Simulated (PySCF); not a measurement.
Gas-phase reaction: H2Se + O2 ⇌ SeO2 + H2

Energies from PySCF, thermal terms from the rigid-rotor harmonic-oscillator model, ideal gas at 1 bar. † marks an energy on the PBE0/def2-TZVP geometry and frequencies. MP2 freezes the core. Open shells (unrestricted): O2 (multiplicity 3); the rest are closed-shell singlets. Se: all electrons, no relativistic terms. MP2 isn't extrapolated to the basis-set limit; its ΔH°(298 K) is -85.2 kJ in def2-SVP and -175.1 kJ in def2-TZVPP. The harmonic model lacks anharmonicity and excited electronic states, which grow with temperature; levels with a mode under 35 cm⁻¹ are left out.

```
level               ΔE electronic, kJ  ΔH°(298 K), kJ  ΔS°(298 K), J/K  ΔG°(2500 K), kJ
------------------  -----------------  --------------  ---------------  ---------------
BLYP/def2-TZVP†                  -132            -136              -32              -77
HF/def2-TZVP†                      69              65              -32              123
M06-2X/def2-TZVP†                 -85             -89              -32              -31
MP2/def2-TZVPP†                  -171            -175              -32             -117
PBE0/def2-QZVP†                   -84             -88              -32              -29
PBE0/def2-SVP†                    -16             -20              -32               38
r2SCAN/def2-TZVP†                -105            -109              -32              -51
LDA/def2-TZVP†                   -141            -145              -32              -86
ωB97M-V/def2-TZVP†                -92             -96              -32              -37
```
ΔH° is lowest at MP2/def2-TZVPP† and highest at HF/def2-TZVP†. No reference value is set beside these.
